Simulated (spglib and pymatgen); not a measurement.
**La$_{3}$CrW(SO$_{2}$)$_{3}$: a form to analyse**

An unreduced description of a crystal follows.

```yaml
crystal:
  lattice:
    - [-8.38140, 3.03411, -3.27930]
    - [3.36895, -9.76741, -3.89357]
    - [-5.78289, 4.99107, 5.64402]
  atoms:
    - { symbol: Cr, position: [0.49266, 0.86113, 0.42822] }
    - { symbol: Cr, position: [0.49266, 0.36113, 0.92822] }
    - { symbol: La, position: [0.17303, 0.11113, 0.08674] }
    - { symbol: La, position: [0.81229, 0.61113, 0.76970] }
    - { symbol: La, position: [0.90118, 0.11113, 0.58933] }
    - { symbol: La, position: [0.40377, 0.11113, 0.35859] }
    - { symbol: La, position: [0.58155, 0.61113, 0.49785] }
    - { symbol: La, position: [0.08414, 0.61113, 0.26711] }
    - { symbol: O, position: [0.12673, 0.83632, 0.24293] }
    - { symbol: O, position: [0.96625, 0.88594, 0.81896] }
    - { symbol: O, position: [0.85859, 0.33632, 0.06389] }
    - { symbol: O, position: [0.65314, 0.88594, 0.92662] }
    - { symbol: O, position: [0.65314, 0.33632, 0.37700] }
    - { symbol: O, position: [0.12673, 0.38594, 0.79255] }
    - { symbol: O, position: [0.01907, 0.38594, 0.58710] }
    - { symbol: O, position: [0.33218, 0.83632, 0.92982] }
    - { symbol: O, position: [0.85859, 0.88594, 0.61351] }
    - { symbol: O, position: [0.96625, 0.33632, 0.26934] }
    - { symbol: O, position: [0.01907, 0.83632, 0.03748] }
    - { symbol: O, position: [0.33218, 0.38594, 0.47944] }
    - { symbol: S, position: [0.44716, 0.61113, 0.99693] }
    - { symbol: S, position: [0.53816, 0.11113, 0.85951] }
    - { symbol: S, position: [0.31137, 0.61113, 0.40501] }
    - { symbol: S, position: [0.71945, 0.61113, 0.13272] }
    - { symbol: S, position: [0.67395, 0.11113, 0.45143] }
    - { symbol: S, position: [0.26587, 0.11113, 0.72372] }
    - { symbol: W, position: [0.15933, 0.61113, 0.84489] }
    - { symbol: W, position: [0.82599, 0.11113, 0.01156] }
```

### Question
Determine the space group and list the independent atoms.

### Answer
Hexagonal, point group 6/m, Pearson symbol hP28; the primitive cell holds 28 atoms. Sites, in one of the equivalent choices of origin:

Space group P6₃/m (No. 176); a = 9.4978 Å, b = 9.4978 Å, c = 5.6307 Å, α = 90.00°, β = 90.00°, γ = 120.00°

```json
[
 {"atom": "La", "site": "6h", "symmetry": "m..", "x": "0.4085", "y": "0.3196", "z": "0.2500"},
 {"atom": "Cr", "site": "2b", "symmetry": "-3..", "x": "0.0000", "y": "0.0000", "z": "0.0000"},
 {"atom": "W", "site": "2c", "symmetry": "-6..", "x": "0.3333", "y": "0.6667", "z": "0.2500"},
 {"atom": "S", "site": "6h", "symmetry": "m..", "x": "0.0455", "y": "0.2268", "z": "0.2500"},
 {"atom": "O", "site": "12i", "symmetry": "1", "x": "0.1605", "y": "0.6341", "z": "0.0248"}
]
```

Coordinates from mp-866693 of the Materials Project (computed, not measured). Worked out with spglib and pymatgen to 0.01 Å.
